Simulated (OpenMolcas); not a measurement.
An OpenMolcas run on [Cu2(μ-Br)2(Cl)4]2-, a planar model complex in vacuum (2 bridging Br, bridge angle 84°, metal-metal distance 3.29 Å, Cu–Br 2.46 Å; typed geometry, not optimised). The input up to the step in question (lines that open with * are notes):

```
&GATEWAY
Coord
8
Angstrom
Cu    -1.644050     0.000000     0.000000
Cu     1.644050     0.000000     0.000000
Br     0.000000     1.825910     0.000000
Br     0.000000    -1.825910     0.000000
Cl    -3.291610     1.647560     0.000000
Cl    -3.291610    -1.647560     0.000000
Cl     3.291610     1.647560     0.000000
Cl     3.291610    -1.647560     0.000000
Basis = Cu.ANO-RCC-VDZP, Br.ANO-RCC-VDZ, Cl.ANO-RCC-VDZP
Group = NoSym
NoMove
RICD
&SEWARD
* start.h5: active orbitals start as Cu1 3d, Cu2 3d, inactive ones as the lowest guess orbitals orthogonal to them
&RASSCF
FileOrb = start.h5
Spin = 3
NActEl = 18 0 0
Inactive = 90
RAS2 = 10
CIRoot = 25 25 1
Iter = 200 100
OrbListing = nothing
PrWf = 0.1
SDav = 300
>> COPY $Project.JobIph JOBCAS2
* open.h5: natural orbitals of that run's lowest root; the 2 singly occupied ones are active
&RASSCF
FileOrb = open.h5
Spin = 3
NActEl = 2 0 0
Inactive = 98
RAS2 = 2
CIRoot = 1 1 1
Iter = 200 100
OrbListing = nothing
PrWf = 0.1
Thrs = 1.0e-9 1.0e-5 1.0e-5
```

The trimmed output of the last RASSCF step:

```
--- Start Module: rasscf ---

                                              &RASSCF

      --------------------------

      Cartesian coordinates in angstrom:
      -----------------------------------------------------
      No.  Label        X            Y            Z
      -----------------------------------------------------
       1   CU1       -1.64405000   0.00000000   0.00000000
       2   CU2        1.64405000   0.00000000   0.00000000
       3   BR3        0.00000000   1.82591000   0.00000000
       4   BR4        0.00000000  -1.82591000   0.00000000
       5   CL5       -3.29161000   1.64756000   0.00000000
       6   CL6       -3.29161000  -1.64756000   0.00000000
       7   CL7        3.29161000   1.64756000   0.00000000
       8   CL8        3.29161000  -1.64756000   0.00000000
      -----------------------------------------------------
      Nuclear repulsion energy = 2661.78343159

   Wave function specifications:
      -----------------------------

      Number of closed shell electrons         196
      Number of electrons in active shells       2
      Max number of holes in RAS1 space          0
      Max nr of electrons in RAS3 space          0
      Number of inactive orbitals               98
      Number of active orbitals                  2
      Number of secondary orbitals              84
      Spin quantum number                      1.0
      State symmetry                             1

   Orbital specifications:
      -----------------------

      Symmetry species                           1
                                                 a
      Frozen orbitals                            0
      Inactive orbitals                         98
      Active orbitals                            2
      RAS1 orbitals                              0
      RAS2 orbitals                              2
      RAS3 orbitals                              0
      Secondary orbitals                        84
      Deleted orbitals                           0
      Number of basis functions                184

   CI expansion specifications:
      ----------------------------

      Number of CSFs                             1
      Number of determinants                     1
      Number of root(s) required                 1
      Root chosen for geometry opt.              1
      CI root used                               1

      highest root included in the CI            1
      max. size of the explicit Hamiltonian      1

      Total molecular charge   -2.00

      *                                            Wave function control section                                             *

                                         RASSCF iterations: Energy and convergence statistics
                                         ----------------------------------------------------

          iter iter root      energy       change     param      element    value   shift minimum  type update hh:mm:ss
 Nr of preliminary CI iterations:   1
      Total energies have been shifted. Add               -10000.00 au
        1   1    6    1  -358.98511493    0.00E+00  -6.59E-03*  55 174 1 -7.57E-02*  0.43   0.00    SX    NO
        2   1    5    1  -358.99018974   -5.07E-03* -6.34E-03*  93 157 1 -1.19E-02*  0.44   0.00    SX    NO
        3   1    5    1  -358.99058970   -4.00E-04* -1.48E-03*  98 161 1  8.13E-03*  0.43   0.00    SX    NO
        4   1    5    1  -358.99067722   -8.75E-05* -3.48E-03*  56 169 1 -6.01E-03*  0.43   0.00    SX    NO
        5   1    5    1  -358.99070842   -3.12E-05*  1.24E-03*  52 166 1  5.29E-03*  0.43   0.59    SX   YES
        6   1    5    1  -358.99072396   -1.55E-05*  2.11E-03*  52 166 1 -4.52E-03*  0.43   0.56    SX   YES
        7   1    5    1  -358.99073339   -9.42E-06*  9.48E-04*  52 166 1  3.92E-03*  0.43   0.55    LS   YES
        8   1    4    1  -358.99075322   -1.98E-05* -3.98E-04*  84 104 1 -4.62E-04*  0.43   1.00    QN   YES
        9   1    4    1  -358.99075448   -1.26E-06* -5.95E-04*  84 104 1 -2.58E-04*  0.43   2.50    LS   YES
       10   1    4    1  -358.99075483   -3.46E-07* -1.97E-04*  98 161 1 -1.38E-04*  0.43   0.64    QN   YES
       11   1    4    1  -358.99075504   -2.16E-07* -1.75E-05*  93 157 1  3.30E-05*  0.43   1.04    QN   YES
       12   1    3    1  -358.99075506   -1.46E-08*  2.31E-05*  85 103 1  2.03E-05*  0.43   1.16    QN   YES
       13   1    3    1  -358.99075506   -4.31E-10  -4.27E-06   99 164 1 -4.67E-06   0.43   0.37    QN   YES
      Convergence after 13 iterations
       14   1    3    1  -358.99075505    4.64E-09* -4.27E-06   93 157 1 -2.40E-06   0.43   0.37    QN   YES

                                                      Wave function printout:
                       occupation of active orbitals, and spin coupling of open shells (u,d: Spin up or down)

      Note: transformation to natural orbitals
      has been made, which may change the order of the CSFs.

      printout of CI-coefficients larger than  0.10 for root  1
      energy=  -10358.990755
      conf/sym  11     Coeff  Weight
             1  uu   1.00000 1.00000

      Natural orbitals and occupation numbers for root  1
      sym 1:   1.000000   1.000000

      *                                                    Final results                                                     *

   Final optimization conditions:
      ------------------------------

      Average CI energy                          -10358.99075505
      RASSCF energy for state  1                 -10358.99075505
      Super-CI energy                                -0.00000000
      RASSCF energy change                            0.00000000
      Max change in MO coefficients               2.767E-06
      Max non-diagonal density matrix element    -4.270E-06
      Maximum BLB matrix element                 -2.397E-06
      (orbital pair  93, 157 in symmetry   1)
      Norm of electronic gradient            9.252E-06

      Final state energy(ies):
      ------------------------

::    RASSCF root number  1 Total energy: -10358.99075505
      Von Neumann Entropy (Root   1) =  1.00000

      Mulliken population analysis for root number:  1
      -----------------------------------------------

   Molecular charges:
      ------------------

      Mulliken charges per centre
      ---------------------------

                CU1     CU2     BR3     BR4     CL5     CL6     CL7     CL8
      Total   28.2874 28.2874 35.3337 35.3337 17.6895 17.6895 17.6895 17.6895

      N-E      0.7126  0.7126 -0.3337 -0.3337 -0.6895 -0.6895 -0.6895 -0.6895

      Total electronic charge=  198.000000

      Total            charge=   -2.000000

      Expectation values of various properties for root number:  1
      -----------------------------------------------------------

   Molecular properties:
      ---------------------

      Charge (e):
                      =   -2.0000
      Dipole Moment (debye):
      Origin of the operator (angstrom)=    0.0000    0.0000    0.0000
                   X= -6.3196E-09               Y=  6.7371E-10               Z= -1.4397E-12           Total=  6.3554E-09
      Center of Charge (angstrom)
                     X=    0.00000000               Y=   -0.00000000               Z=    0.00000000

      Mulliken spin population analysis for root number:  1
      ---------------------------------------------------

   Molecular charges:
      ------------------

      Mulliken spin population per centre
      ---------------------------

                CU1     CU2     BR3     BR4     CL5     CL6     CL7     CL8
      Total    0.9124  0.9124  0.0397  0.0397  0.0240  0.0240  0.0240  0.0240

      Total electronic spin=    2.000000

      -----------------------------------------------

--- Stop Module: rasscf /rc=_RC_ALL_IS_WELL_ ---
```
